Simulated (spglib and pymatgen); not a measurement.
**MnFeAs: a form to analyse**

The cell below is in an arbitrary setting: basis, origin, orientation and order of atoms are not standard.

```cif
data_As2Fe2Mn2
_chemical_formula_sum 'As2 Fe2 Mn2'
_space_group_name_H-M_alt 'P 1'
_space_group_IT_number 1
_cell_length_a 5.25418
_cell_length_b 6.98931
_cell_length_c 3.71527
_cell_angle_alpha 57.889
_cell_angle_beta 135.000
_cell_angle_gamma 112.078
loop_
_space_group_symop_operation_xyz
  'x, y, z'
loop_
_atom_site_label
_atom_site_type_symbol
_atom_site_fract_x
_atom_site_fract_y
_atom_site_fract_z
_atom_site_occupancy
As1 As 0.70852 0.97598 0.77525 1
As2 As 0.20852 0.47862 0.27261 1
Fe1 Fe 0.20852 0.22730 0.02393 1
Fe2 Fe 0.70852 0.22730 0.02393 1
Mn1 Mn 0.70852 0.54937 0.20186 1
Mn2 Mn 0.20852 0.90523 0.84600 1
```

### Question
What is the symmetry of this crystal? Give space group, standard cell and sites.

### Answer
Tetragonal, point group 4/mmm, Pearson symbol tP6; the primitive cell holds 6 atoms. Sites, in one of the equivalent choices of origin:

Space group P4/nmm, origin choice 1 (No. 129); a = b = 3.7153 Å, c = 5.9201 Å, α = β = γ = 90.00°

| atom | site | symmetry | x | y | z |
|---|---|---|---|---|---|
| Mn | 2c | 4mm | 0.5000 | 0.0000 | 0.3221 |
| Fe | 2a | -4m2 | 0.0000 | 0.0000 | 0.0000 |
| As | 2c | 4mm | 0.0000 | 0.5000 | 0.2513 |

Coordinates from mp-505803 of the Materials Project (computed, not measured). Analysis: spglib and pymatgen, 0.01 Å.
